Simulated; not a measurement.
Species: Br4Ge, SMILES `[Br][Ge]([Br])([Br])[Br]` (charge 0, multiplicity 1).

### Question
Give a relaxed geometry from PBE0-D3(BJ)/def2-SVP.

### Answer
the end point of this relaxation (outside a Z-matrix the atoms follow the SMILES, hydrogens last).
Bonds (Å): Br1–Ge2 2.284, Ge2–Br3 2.284, Ge2–Br4 2.284, Ge2–Br5 2.284. Bond angles (°): Br1–Ge2–Br3 109.5, Br1–Ge2–Br4 109.5, Br1–Ge2–Br5 109.5, Br3–Ge2–Br4 109.5, Br3–Ge2–Br5 109.5, Br4–Ge2–Br5 109.5.
